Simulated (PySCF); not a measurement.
Gas-phase reaction: SiHCl3 + 4 SiH3 ⇌ 3 SiH3Cl + 2 SiH2

Energies from PySCF, thermal terms from the rigid-rotor harmonic-oscillator model, ideal gas at 1 bar. The comparison is the NASA 1993 polynomial table, which mixes measured and estimated data. After a fit of one offset per element over all species, the range-separated, M06-2X, PBE0/def2-QZVP and CCSD(T)/def2-TZVPP enthalpies, where run, lie to one side of the table for SiH3 (-20 kJ/mol): a fault of the table's entry, another state or a shared error of the levels is possible; this was not checked at source. † marks an energy on the PBE0/def2-TZVP geometry and frequencies. CCSD(T) freezes the core. Open shells (unrestricted): SiH3 (multiplicity 2); the rest are closed-shell singlets. For this reaction the table lies outside the span of B3LYP, CCSD(T), M06-2X, MP2, PBE0, r2SCAN, ωB97M-V, ωB97X-V in their largest bases here; which side is off was not settled. CCSD(T) isn't extrapolated to the basis-set limit. The table's entry may be an old estimate for SiHCl3, SiH3, SiH3Cl, SiH2 (not checked at source).

CCSD(T)/def2-TZVPP† gives ΔH°(298 K) = -166.9 kJ.

Task: What does PBE0/def2-QZVP† give, and where does the table lie?

Result: PBE0/def2-QZVP†: -115.0 kJ. Table: -276.0 kJ.
